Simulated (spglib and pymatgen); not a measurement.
An unreduced description of a crystal follows.

```
CELL_PARAMETERS angstrom
     -1.54391     2.67413     0.00000
     -4.63173     2.67413   -13.83835
      0.00000     0.00000    13.83835
ATOMIC_POSITIONS crystal
  Al 0.88131 0.32482 0.28786
  Al 0.88131 0.99148 0.44573
  C  0.88131 0.65815 0.86680
  C  0.88131 0.65815 0.36680
  Ta 0.88131 0.32482 0.94302
  Ta 0.88131 0.99148 0.79057
  Ti 0.88131 0.99148 0.11732
  Ti 0.88131 0.32482 0.61627
```

Q: Find the space group, the conventional cell and the occupied Wyckoff positions.

A: Trigonal, point group -3m, Pearson symbol hP8; the primitive cell holds 8 atoms. Sites, in one of the equivalent choices of origin:

Space group P-3m1 (No. 164); a = b = 3.088 Å, c = 13.838 Å, α = β = 90.00°, γ = 120.00°

```
atom  site  symmetry       x       y       z
----  ----  --------  ------  ------  ------
Ti      2d       3m.  0.3333  0.6667  0.0828
Ta      2d       3m.  0.3333  0.6667  0.4096
Al      2d       3m.  0.6667  0.3333  0.2456
C       1b      -3m.  0.0000  0.0000  0.5000
C       1a      -3m.  0.0000  0.0000  0.0000
```

The structure is the DFT-relaxed one (GGA, GGA+U or r2SCAN) of Materials Project entry mp-1217909. Analysis: spglib and pymatgen, 0.01 Å.
